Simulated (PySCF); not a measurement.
Gas-phase reaction: 4 vinylsilane = i-Si₄H₁₀ + 4 CH + C₄H₁₀ (isobutane)

Method: PySCF energies plus ideal-gas RRHO corrections (1 bar). † marks an energy on the PBE0/def2-TZVP geometry and frequencies; other levels use their own. Open shells (unrestricted): CH (multiplicity 2); the rest are closed-shell singlets. Spin-orbit splitting is ignored; it lowers the true energy and changes the entropy of CH. B3LYP is the form with VWN-RPA correlation. Warning, spin contamination: CH (B3LYP/def2-TZVP†, BLYP/def2-TZVP†, M06-2X/def2-TZVP†, PBE/def2-SVP, PBE/def2-TZVP†, PBE0/def2-SVP†, PBE0/def2-TZVP, r2SCAN/def2-TZVP†, LDA/def2-TZVP†, ωB97M-V/def2-TZVP†).

| level | ΔH°(298 K), kJ |
|---|---|
| B3LYP/def2-TZVP† | 2016 |
| BLYP/def2-TZVP† | ___ |
| M06-2X/def2-TZVP† | 2041 |
| PBE/def2-SVP | ___ |
| PBE/def2-TZVP† | ___ |
| PBE0/def2-SVP† | ___ |
| PBE0/def2-TZVP | 2030 |
| r2SCAN/def2-TZVP† | 2026 |
| LDA/def2-TZVP† | 2328 |
| ωB97M-V/def2-TZVP† | 2030 |

Problem. Complete the blanks.

Solution. 
- BLYP/def2-TZVP†, ΔH°(298 K), kJ: 2028
- PBE/def2-SVP, ΔH°(298 K), kJ: 2109
- PBE/def2-TZVP†, ΔH°(298 K), kJ: 2087
- PBE0/def2-SVP†, ΔH°(298 K), kJ: 2045
